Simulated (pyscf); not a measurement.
F–C•=C(F)–F → F–C•=C(F)–F (group migration; doublet surface; C–F broken, C–F formed). Optimised with ωB97X-D3(BJ)/def2-SVP in PySCF. MP2 and CC: frozen core, UHF for open shells. ΔMP2 is the change of the MP2 total energy from the triple- to the quadruple-zeta basis. Energies in eV from the reactant's lowest minimum found.

```tsv
level	barrier	reaction energy
r²SCAN/def2-TZVP	2.63	0.00
B3LYP-D3(BJ)/def2-TZVP	2.45	0.00
M06-2X/def2-TZVP	2.77	0.00
HF/def2-TZVP	3.28	0.00
MP2/def2-QZVPP	2.77	0.00
CCSD/def2-TZVPP	?	0.00
CCSD(T)/def2-TZVPP + ΔMP2(QZVPP)	?	0.00
```

Q: Complete the blanks.

A: 
- CCSD/def2-TZVPP, barrier: 2.93
- CCSD(T)/def2-TZVPP + ΔMP2(QZVPP), barrier: 2.82

One saddle was located; it need not be the lowest between these sides. The CCSD(T) − MP2 part came from the unnamed code, without density fitting, on the same reference. A UHF reference is spin-contaminated (<S²> up to 0.96), which harms MP2 most.
